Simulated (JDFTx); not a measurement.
YIr(100) slab cut from bulk YIr (space group Pm-3m, indices of the conventional cell, lattice of the Materials Project entry mp-30746, not re-optimised): 5 atoms in 5 planes, a 1x1 cell of 11.67 Å² (|a| = 3.416, |b| = 3.416 Å), 6.1 Å between the outermost planes, Ir outermost, slab composition Y2Ir3, cell height 22.8 Å, 6×6×1 k mesh, Fermi smearing 0.01 Ha, no spin polarisation. Whether this polymorph is the ambient one wasn't checked.

Profiles through the double layer of this slab, charged, in linear PCM (GLSSA13), water, 2 M NaF; PBE, GBRV ultrasoft potentials, plane waves to 20/100 Ha, JDFTx (a modified build). z is the height above the outermost atoms, φ the plane-averaged electrostatic potential energy of an electron (zero in the bulk liquid), ρ_b the bound charge of solvent and ions, s the cavity shape function (0 in the solid, 1 in the liquid).

| z (Å) | n (e/Å³) | s | φ (eV) | ρ_b (10⁻³ e/Å³) |
|---|---|---|---|---|
| 0.88 | 0.1899 | 0.00 | -0.048 | 0.02 |
| 1.35 | 0.0479 | 0.00 | -0.277 | 1.08 |
| 1.81 | 0.0141 | 0.01 | -0.036 | 4.21 |
| 2.28 | 0.0044 | 0.21 | 0.027 | 3.18 |
| 2.74 | 0.0015 | 0.81 | 0.022 | 1.66 |
| 3.21 | 0.0005 | 1.00 | 0.018 | 0.58 |
| 3.68 | 0.0002 | 1.00 | 0.014 | 0.21 |
| 4.14 | 0.0001 | 1.00 | 0.012 | 0.08 |
| 4.61 | 0.0000 | 1.00 | 0.009 | 0.04 |
| 5.07 | 0.0000 | 1.00 | 0.008 | 0.02 |
| 5.54 | 0.0000 | 1.00 | 0.006 | 0.01 |
| 6.00 | 0.0000 | 1.00 | 0.005 | 0.01 |
| 6.47 | 0.0000 | 1.00 | 0.004 | 0.01 |
| 6.93 | 0.0000 | 1.00 | 0.003 | 0.00 |
| 7.40 | 0.0000 | 1.00 | 0.003 | 0.00 |
| 7.86 | 0.0000 | 1.00 | 0.002 | 0.00 |

Question: Is the electrode positively or negatively charged, and roughly by how much?

Answer: Negatively: σ = -8.3 μC/cm² per face. The liquid's bound charge is of the opposite sign overall, and far from the surface φ decays with the screening length (2.1 Å).
